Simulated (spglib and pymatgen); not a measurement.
Space group Pnma (No. 62); a = 7.829 Å, b = 2.838 Å, c = 8.145 Å, α = β = γ = 90.00°

```
atom  site  symmetry       x       y       z
----  ----  --------  ------  ------  ------
Ti      4c       .m.  0.0307  0.2500  0.6841
Ti      4c       .m.  0.1965  0.2500  0.0191
O       4c       .m.  0.4422  0.2500  0.3755
O       4c       .m.  0.1212  0.2500  0.4472
O       4c       .m.  0.2069  0.7500  0.1905
```

All Ti atoms are moved by 0.15 Å along [001], the rest is kept.

### Question
Which space group has the crystal after this change?

### Answer
Orthorhombic, point group mm2 (order 4, from 8), Pearson symbol oP20. Sites in one of the equivalent settings:

Space group Pmn2₁ (No. 31); a = 2.838 Å, b = 7.829 Å, c = 8.145 Å, α = 90.00°, β = 90.00°, γ = 90.00°

```tsv
atom	site	symmetry	x	y	z
Ti	2a	m..	0.0000	0.2807	0.7975
Ti	2a	m..	0.5000	0.2193	0.1657
Ti	2a	m..	0.0000	0.4465	0.4625
Ti	2a	m..	0.0000	0.9465	0.0007
O	2a	m..	0.0000	0.1922	0.3755
O	2a	m..	0.0000	0.6922	0.1245
O	2a	m..	0.0000	0.3712	0.0528
O	2a	m..	0.0000	0.8712	0.4472
O	2a	m..	0.0000	0.0431	0.6905
O	2a	m..	0.5000	0.4569	0.3095
```

Structure: Materials Project mp-1188323, relaxed with DFT. By spglib and pymatgen, symprec 0.01 Å.
